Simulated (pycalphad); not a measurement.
An equivalent pycalphad script:

```python
from pycalphad import Database, equilibrium, calculate, variables as v
import numpy as np
db = Database('COST507.tdb')
comps = ['AL', 'MN', 'MG', 'VA']
phases = ['AL11MN4', 'AL12MN', 'AL4MN', 'AL6MN', 'AL8MN5_D810', 'ALMGMN_T', 'ALMG_BETA', 'ALMG_EPS', 'ALMG_GAMMA', 'BCC_A2', 'CBCC_A12', 'CUB_A13', 'FCC_A1', 'HCP_A3', 'LIQUID']
eq = equilibrium(db, comps, phases, {v.X('MN'): 0.049, v.X('MG'): 0.0029, v.T: np.arange(1650, 349, -25), v.P: 101325, v.N: 1}, output=['HM', 'SM'])
```

Source of the numbers: pycalphad with the COST 507 light-alloy database (1999); pressure 1 atm. No gas phase is included, though pure Mg would boil below 1377 °C. The data set is of 1999 and partly superseded. Phase fractions are per mole of atoms. Diffusion is slow at the low end, where real alloys seldom reach equilibrium.

Results at three of the temperatures:

```
T = 1600.00 K, P = 101325 Pa, N = 1 mol of atoms
G = -95974 J/mol, H = 47316 J/mol, S = 89.56 J/(mol K)  (SER reference)
chemical potentials (J/mol): Al -92468, Mn -159329, Mg -171784
phase             fraction      x(Al)      x(Mn)      x(Mg)
LIQUID              1.0000     0.9481     0.0490     0.0029
```

```
T = 1400.00 K, P = 101325 Pa, N = 1 mol of atoms
G = -78488 J/mol, H = 40813 J/mol, S = 85.21 J/(mol K)  (SER reference)
chemical potentials (J/mol): Al -75105, Mn -140001, Mg -144960
phase             fraction      x(Al)      x(Mn)      x(Mg)
LIQUID              1.0000     0.9481     0.0490     0.0029
```

```
T = 625.00 K, P = 101325 Pa, N = 1 mol of atoms
G = -25859 J/mol, H = 2572 J/mol, S = 45.49 J/(mol K)  (SER reference)
chemical potentials (J/mol): Al -21210, Mn -114843, Mg -42285
phase             fraction      x(Al)      x(Mn)      x(Mg)
AL12MN              0.6366     0.9231     0.0769       none
FCC_A1              0.3634     0.9919   8.25e-05     0.0080
```

Changes of the phase set, refined by bisection:

| T (°C) | phases above | phases below |
|---|---|---|
| 804.2 | liquid | AL4MN + liquid |
| 703.7 | AL4MN + liquid | AL4MN + AL6MN + liquid |
| 703.6 | AL4MN + AL6MN + liquid | AL6MN + liquid |
| 656.1 | AL6MN + liquid | AL6MN + fcc + liquid |
| 652.2 | AL6MN + fcc + liquid | AL6MN + fcc |
| 466.2 | AL6MN + fcc | AL12MN + AL6MN + fcc |
| 401.6 | AL12MN + AL6MN + fcc | AL12MN + fcc |

Database names, with the compositions (at.%) that they take in these runs: AL4MN: Al 80 Mn 20; AL6MN: Al 86 Mn 14; AL12MN: Al 92 Mn 8. FCC_A1 is fcc. An entry "none" or "no" means that the model of the phase leaves that element out.
